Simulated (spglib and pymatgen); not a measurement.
This cell was written in a non-standard basis with a shifted origin.

```xyz
30
Lattice="9.2310 2.8867 7.4721 7.2881 8.0120 10.8225 -8.9037 -5.7241 -2.9419" Properties=species:S:1:pos:R:3 pbc="T T T"
H      0.6083    -1.1805     2.7737
H      9.4537     5.3915    11.2573
H     -0.1200    -1.3065     4.1883
H      1.2782    -0.2065     6.9009
H      4.2781     2.0220     4.9145
H      5.7839     2.1890     9.1166
H      4.9067     3.3546     8.4690
H      5.1553     0.8565     5.5620
N     -5.6408    -3.9792    -0.8765
N     -1.1782    -1.2103     0.7430
N     -2.4319    -0.4205     4.4936
N      2.0092     2.5345     5.8160
O      0.7300     2.1748     5.5735
O      0.7609    -1.4209     3.7219
O      9.3011     5.6319    10.3092
O      2.9152     4.4907    10.0316
O      7.2859     4.4708     7.8846
O     -1.8858    -1.3002     1.7672
O      5.2039     4.8456     7.3498
O      7.0597     3.6096    11.6064
O      7.3891     7.1615    11.8079
O      2.7169     2.6245     4.7918
O      5.1932     1.6108     4.9219
O      4.8688     2.6002     9.1091
O      5.7401     6.6054    10.4126
O      2.3790     2.7309     6.9689
O     10.2904     8.6134    13.2471
O      2.7761    -0.2598     6.1465
Pd    -0.3923     1.8061     7.2198
Pd     4.2232     3.2495    10.9558
```

Q: Find the space group, the conventional cell and the occupied Wyckoff positions.

A: Monoclinic, point group 2/m, Pearson symbol mP30; the primitive cell holds 30 atoms. Sites, in one of the equivalent choices of origin:

Space group P2₁/c (No. 14); a = 6.424 Å, b = 5.355 Å, c = 10.986 Å, α = γ = 90.00°, β = 108.07°

| atom | site | symmetry | x | y | z |
|---|---|---|---|---|---|
| H | 4e | 1 | 0.0960 | 0.3322 | 0.4067 |
| H | 4e | 1 | 0.2585 | 0.1046 | 0.4614 |
| Pd | 2b | -1 | 0.5000 | 0.5000 | 0.5000 |
| N | 4e | 1 | 0.7553 | 0.2664 | 0.2238 |
| O | 4e | 1 | 0.6910 | 0.2837 | 0.0948 |
| O | 4e | 1 | 0.1097 | 0.9290 | 0.2202 |
| O | 4e | 1 | 0.6820 | 0.0995 | 0.2752 |
| O | 4e | 1 | 0.2278 | 0.2799 | 0.4788 |

Structure: Materials Project mp-1193008, relaxed with DFT. Analysis: spglib and pymatgen, 0.01 Å.
